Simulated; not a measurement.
Process, species as SMILES: [CH2]B(O)O -> COB[O]
Each molecule is optimised on its own at B3LYP-D3(BJ)/def2-TZVP, one conformer each, not searched for the lowest.

Wanted: isomerisation energy (electronic energy difference), in eV. Cores are frozen in the correlated levels unless marked. Open shells are spin-unrestricted. No spin-orbit coupling. No relativistic terms. CBS(X,Y): correlation extrapolated as X^-3; Hartree-Fock from the larger set.

CCSD(T)/CBS(cc-pVTZ,cc-pVQZ) gives 1.75 eV.

Task: Another calculation gave 1.72 eV. Which level was it?
A) BLYP/def2-TZVPD
B) PBE-QIDH/def2-TZVPD
C) B97M-V/def2-TZVPD

Result: B, PBE-QIDH/def2-TZVPD. The others give 1.56 (B97M-V), 1.38 (BLYP) eV.
